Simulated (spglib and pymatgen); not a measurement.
# K5CuSb2: one structure

A powder of K5CuSb2 is trigonal.

Simulated powder pattern, Cu Kα1, λ = 1.54056 Å (kinematic, ideal powder, no thermal factors, no anomalous dispersion; the 18 strongest lines at most, above 1 %, up to 2θ = 90°):

```
2θ (°)  I/Imax (%)
------  ----------
17.49           52
18.33           21
28.16           43
30.01          100
34.95          9.7
36.40           17
39.35           15
41.63           14
41.92          7.2
46.72          8.7
47.87          7.8
49.51          8.5
52.16           14
53.30           18
57.54          8.7
59.66          8.5
62.38           11
86.49          8.5
```

Q: Index the lines and give the lattice centring and cell parameters.

A: Centring R, a = 5.9494 Å, b = 5.9494 Å, c = 28.0898 Å, α = 90.00°, β = 90.00°, γ = 120.00°. Lines: 17.49° (1 0 -1 1), 18.33° (0 1 -1 2), 28.16° (1 0 -1 7), 30.01° (1 1 -2 0), 34.95° (0 2 -2 1), 36.40° (1 0 -1 10), 39.35° (0 1 -1 11), 41.63° (0 2 -2 7), 41.92° (1 1 -2 9), 46.72° (2 1 -3 1), 47.87° (0 2 -2 10), 49.51° (1 1 -2 12), 52.16° (2 1 -3 7), 53.30° (3 0 -3 0), 57.54° (2 1 -3 10), 59.66° (1 2 -3 11), 62.38° (2 2 -4 0), 86.49° (4 1 -5 0). The structure behind the pattern has space group R-3m, hexagonal axes (No. 166); the lines alone need not fix it.

Coordinates from mp-27999 of the Materials Project (computed, not measured). Worked out with spglib and pymatgen to 0.01 Å.
